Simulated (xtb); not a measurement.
CF3I, SMILES FC(F)(F)I. All values are semi-empirical tight-binding results from xtb (GFN2-xTB unless named), good for trends rather than for accurate numbers. The structure is a stationary point at GFN2-xTB.

Computed properties:
The point group as xtb finds it is C3v and the orbital gap is 4.47 eV. The zero-point energy comes out as 8.1 kcal/mol. The G − E(el) at 298.15 K (modified RRHO) comes out as -10.3 kcal/mol, the static polarisability (D4 model) is 51.7 bohr³ and the solvation energy, GFN2-xTB/ALPB(water) is 0.9 kcal/mol. The solvation energy, GFN2-xTB/ALPB(hexane) is -2.1 kcal/mol.
